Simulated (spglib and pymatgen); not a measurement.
**InSe in C2/m**

```cif
data_In4Se4
_chemical_formula_sum 'In4 Se4'
_space_group_name_H-M_alt 'C2/m'
_space_group_IT_number 12
_space_group_name_Hall '-C 2y'
_cell_length_a 11.65279
_cell_length_b 4.10930
_cell_length_c 5.07300
_cell_angle_alpha 90.000
_cell_angle_beta 109.858
_cell_angle_gamma 90.000
loop_
_atom_site_label
_atom_site_type_symbol
_atom_site_symmetry_multiplicity
_atom_site_Wyckoff_symbol
_atom_site_fract_x
_atom_site_fract_y
_atom_site_fract_z
_atom_site_occupancy
In1 In 4 i 0.38820 0.50000 0.04684 1
Se1 Se 4 i 0.33907 0.00000 0.33104 1
```

Describe the stacking of atomic layers parallel to (110) and the surface mesh of an ideal cut.

Surface mesh 5.073 Å × 6.178 Å, angle 108.7°, area 29.69 Å². The stacking repeats (up to a lateral shift) every 3.848 Å. Layers (atoms within 0.1 Å grouped), per mesh:

```csv
layer,height (Å),atoms,gap to next (Å)
1,0.00,Se,0.87
2,0.87,In,0.86
3,1.73,In,0.87
4,2.61,Se,1.24
```

The structure is the DFT-relaxed one (GGA, GGA+U or r2SCAN) of Materials Project entry mp-21405. By spglib and pymatgen, symprec 0.01 Å.
